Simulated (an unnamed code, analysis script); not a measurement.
# MnS: exchange couplings from spin spirals, by hand

Spin spirals of MnS were computed at several wavevectors. Derive the leading couplings by hand from a few of them, and predict one that is withheld.

Method: PBE, PAW (library files), in the unnamed code.

**What experiment says.**

For MnS, rock salt (x = 0), “Single-Crystal and Powder Neutron Diffraction Study of FeXMn1-XS Solid Solutions” (2011, arxiv:1108.4537) gives, by neutron diffraction: ordering temperature (Neel temperature) 150 K.

The database entry behind the starting cell differs from later determinations by our own check (an axis about 0.2 % short against later determinations), so it need not match the best structure at ambient conditions.

## (1) Starting point

The structure is cubic, space group Fm-3m (No. 225). Conventional cell: a = 5.209 Å, b = 5.209 Å, c = 5.209 Å, α = 90.00°, β = 90.00°, γ = 90.00°. Nearest to Mn lie 6 S at 2.60 Å. Nearest to S lie 6 Mn at 2.60 Å. Farther neighbours and most contacts between anions are not listed.

## (2) One of the runs

Contents of input.yaml:

```yaml
crystal:
  lattice:
    - [0.0, 2.6045, 2.6045]
    - [2.6045, 0.0, 2.6045]
    - [2.6045, 2.6045, 0.0]
  atoms:
    - { symbol: Mn, position: [0.0, 0.0, 0.0], spin: 4.2, spin_axis: [1.0, 0.0, 0.0] }
    - { symbol: S, position: [0.5, 0.5, 0.5] }
kpoints:
  mp_grid: { grid: [12, 12, 12] }
hamiltonian:
  xc: pbe
scf:
  occupations: { method: fermi_dirac, width: 0.05 }
  max_iter: 120
  convergence: { dr2_threshold: 1.0e-08 }
basis:
  ecutwfc: 420.0
magnetization:
  noncollinear: true
  spin_spiral: { q: [0.66666667, 0.33333333, 0.66666667] }
checkpoint:
  read: start
```

The run is started by

```bash
$ dft run input.yaml --threads 1 --pin off --max-ram 2560MiB --backend cpu --events-out ev --progress --plain --runs-dir out
```

Numbers of over 12 decimals in the logs are rounded to 6 here.

The log of the run:

```text
Warning: checkpoint.read: spin treatment differs: saved collinear, current noncollinear; the saved charge density seeds this run and the saved magnetisation is carried along the axis that this deck's starting moments share; the saved density holds an absolute magnetisation of 4.7e0 μB; saved orbitals and DFT+U occupations are not carried; the saved PAW projector densities are carried along that axis
[...]
E_nonlocal   = 281.106460
  E_hartree    = 1008.145338
  E_xc         = -207.968127
  E_vxc        = -229.143443  (∫ρ·V_xc dr)
  E_paw        = -1907.697782  (= ΣΔE_a)
  E_vpaw       = -314.790426  (= ΣTr[D̂ρ^β])
  E_aug_tail   = -0.000008  (compensation charges beyond the density's cutoff)
  E_ewald      = -1925.114175
  E_smearing   = -0.000650  (= −TS)
  E_closure    = 0.000000  (closes the sum)
  Σ components = -4801.917790   (vs F -4801.917790, Δ=0.00e0)
[key lines of the parts left out:]
SCF converged after 8 iterations
Magnetization: |M| = 3.8940 μB,  M = (+3.8940, -0.0000, +0.0000) μB
Free energy (F): -4801.917790 eV
Fermi energy:    10.483805 eV
```

Run time: 2.2 min. Hardware: 1 thread of Arm Neoverse V2, shared host; peak memory 1.1 GiB.

## (3) The energies

All runs are this input with another q; energies count from q = 0, for the one Mn atom of the cell, with the moments at 90° to the axis. The moment in the atom's sphere stays within 2 % of 4.21 μB.

| q (reciprocal lattice) | E(q) − E(0) (meV) |
| --- | --- |
| (0.167, 0, 0.167) | -42.48 |
| (0.333, 0, 0.333) | -60.19 |
| (0.5, 0, 0.5) | -34.67 |
| (0.667, 0.333, 0.667) | -92.81 |
| (0.333, 0.333, 0.5) | -115.59 |
| (0.167, 0.167, 0.333) | -76.51 |
| (0.167, 0.167, 0.167) | ? |

Wanted: the energy at q = (0.167, 0.167, 0.167).

## (4) The model

With E = −Σ J_ij e_i·e_j over ordered pairs of unit vectors, a spiral of cone angle θ has e_i·e_j = cos²θ + sin²θ cos(2π q·n) for atoms a lattice vector n apart. So E(q) − E(0) = sin²θ Σ_shells J_s c_s(q), with c_s(q) = Σ_n [1 − cos(2π q·n)] over the vectors of shell s; here sin²θ = 1.

The nearest 2 shells of Mn: 12 atoms at 3.68 Å and 6 atoms at 5.21 Å.

| q | c_1 | c_2 |
| --- | --- | --- |
| (0.167, 0, 0.167) | 4 | 3 |
| (0.333, 0, 0.333) | 12 | 3 |
| (0.5, 0, 0.5) | 16 | 0 |
| (0.667, 0.333, 0.667) | 15 | 6 |
| (0.333, 0.333, 0.5) | 12 | 9 |
| (0.167, 0.167, 0.333) | 7 | 6 |
| (0.167, 0.167, 0.167) | 3 | 3 |

## (5) Solving for the couplings

2 wavevectors fix 2 couplings:

- 16 J_1 + 0 J_2 = -34.67 meV, at q = (0.5, 0, 0.5)
- 7 J_1 + 6 J_2 = -76.51 meV, at q = (0.167, 0.167, 0.333)

The solution is J_1 = -2.17 meV and J_2 = -10.2 meV. The other points test it:

| q | from the model (meV) | computed (meV) |
| --- | --- | --- |
| (0.167, 0, 0.167) | -39.34 | -42.48 |
| (0.333, 0, 0.333) | -56.67 | -60.19 |
| (0.667, 0.333, 0.667) | -93.85 | -92.81 |
| (0.333, 0.333, 0.5) | -118.02 | -115.59 |

At the withheld point, 3 × (-2.17) + 3 × (-10.2) = -37.2 meV.

## (6) An ordering temperature

In mean field, classical unit spins order at k_BT = (2/3) J(q*), where J(q) = J(0) − Σ J_s c_s(q) and q* makes it largest. Here J(0) = 12 × (-2.17) + 6 × (-10.2) = -87.3 meV. On a grid of twelfths the sum Σ J_s c_s is lowest, -149 meV, at q* = (0, 0, 0.5) (or a point equivalent to it), so J(q*) = 61.34 meV. T = 2 × 61.34 / (3 × 0.08617) = 475 K.

## (7) Summary of results

```
predicted at the withheld point : -37.2 meV
computed there                  : -36.9 meV
J_1                             : -2.17 meV
J_2                             : -10.2 meV
mean-field temperature by hand  : 475 K
```

The model predicts -37.2 meV at the withheld point, and the run gave -36.9 meV, a miss of 0.27 % of the energy range. The points that fix the couplings were chosen among well-conditioned sets, weighing the miss at the visible test points against simple coefficients; there 2 shells miss by up to 3.5 meV, 3.0 % of the range. No spiral was computed at q*, so the order and the temperature extrapolate the model. A least-squares fit of 5 shells to the points with a result, r.m.s. miss 0.48 meV, gives J_1 = -2.06 and J_2 = -9.55 meV and 416 K. Mean field leaves out fluctuations and runs high. No spin–orbit coupling is included. Without a U, semilocal functionals delocalise the d or f electrons of such compounds, which shrinks moments, overestimates superexchange, narrows or closes the gap and can change the order. Energies are free energies at a smearing of 0.05 eV, and with partly filled levels differences shift, at times strongly, as the smearing goes to zero.

Computed beside measured:

| quantity | measured | mean field, by hand |
| --- | --- | --- |
| ordering temperature (K) | 150 | 475 (+216.4 %) |

Measured values from arxiv:1108.4537 (2011).

**Verdict.** The ordering temperature is off by +216.4 %: a clear miss. Mean-field temperatures run high for given couplings and spin length. No cell relaxation is part of this session.

[Logs and program files are shortened in this print: banners, set-up blocks, solver, clock and traceback lines can be left out without a mark of their own.]

[Logs are printed without paths, hosts, clocks, repeated set-up lines and the standing remarks that a program may print on its own settings, such as how far it seeks lower states.]

[Hosts, paths, dates, database ids (printed as entryN), source tags and the programs' standing remarks are cut or masked in the printed files.]
